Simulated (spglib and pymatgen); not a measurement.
La₅Si₃ structure problem

```yaml
crystal:
  lattice:
    - [-4.01724, 4.01724, 6.99543]
    - [4.01724, -4.01724, 6.99543]
    - [4.01724, 4.01724, -6.99543]
  atoms:
    - { symbol: La, position: [0.03088, 0.17420, 0.50000] }
    - { symbol: La, position: [0.96912, 0.82580, 0.50000] }
    - { symbol: La, position: [0.17420, 0.67420, 0.14332] }
    - { symbol: La, position: [0.82580, 0.32580, 0.85668] }
    - { symbol: La, position: [0.67420, 0.53088, 0.50000] }
    - { symbol: La, position: [0.32580, 0.46912, 0.50000] }
    - { symbol: La, position: [0.53088, 0.03088, 0.85668] }
    - { symbol: La, position: [0.46912, 0.96912, 0.14332] }
    - { symbol: La, position: [0.50000, 0.50000, 0.00000] }
    - { symbol: La, position: [0.00000, 0.00000, 0.00000] }
    - { symbol: Si, position: [0.11214, 0.61214, 0.72428] }
    - { symbol: Si, position: [0.88786, 0.38786, 0.27572] }
    - { symbol: Si, position: [0.61214, 0.88786, 0.50000] }
    - { symbol: Si, position: [0.38786, 0.11214, 0.50000] }
    - { symbol: Si, position: [0.75000, 0.75000, 0.00000] }
    - { symbol: Si, position: [0.25000, 0.25000, 0.00000] }
```

### Question
Compute the reciprocal basis b1, b2, b3 (a_i·b_j = 2π δ_ij).

### Answer
rows in 1/Å:
```
0.0000  0.7820  0.4491
0.7820  0.0000  0.4491
0.7820  0.7820  0.0000
```

Zone volume 0.5493 Å⁻³.

### Question
Reduce the Γ-centred 4×4×4 Monkhorst–Pack mesh by symmetry and time reversal: how many points are left?

### Answer
13 of 64.

Structure: Materials Project mp-10961, relaxed with DFT. Worked out with spglib and pymatgen to 0.01 Å.
